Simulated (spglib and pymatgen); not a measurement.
## Fe3Ge in P6₃/mmc

```cif
data_Fe6Ge2
_chemical_formula_sum 'Fe6 Ge2'
_space_group_name_H-M_alt 'P63/mmc'
_space_group_IT_number 194
_space_group_name_Hall '-P 6c 2c'
_cell_length_a 5.17495
_cell_length_b 5.17495
_cell_length_c 4.22245
_cell_angle_alpha 90.000
_cell_angle_beta 90.000
_cell_angle_gamma 120.000
loop_
_atom_site_label
_atom_site_type_symbol
_atom_site_symmetry_multiplicity
_atom_site_Wyckoff_symbol
_atom_site_fract_x
_atom_site_fract_y
_atom_site_fract_z
_atom_site_occupancy
Fe1 Fe 6 h 0.32191 0.16096 0.25000 1
Ge1 Ge 2 c 0.33333 0.66667 0.25000 1
```

**Question.** How many optical modes are there at Γ, of which symmetry, and which show in IR and Raman spectra?

**Answer.** Point group 6/mmm, 8 atoms in the primitive cell, 24 modes. Γ = A1g + A2g + 2B1g + E1g + 3E2g + 2A2u + B1u + B2u + 3E1u + E2u. Acoustic: A2u + E1u. IR active: A2u + 2E1u. Raman active: A1g + E1g + 3E2g. Silent: A2g + 2B1g + B1u + B2u + E2u. (Labels as in phonopy's character tables, standard setting.)

Coordinates from mp-21078 of the Materials Project (computed, not measured). By spglib and pymatgen, symprec 0.01 Å.
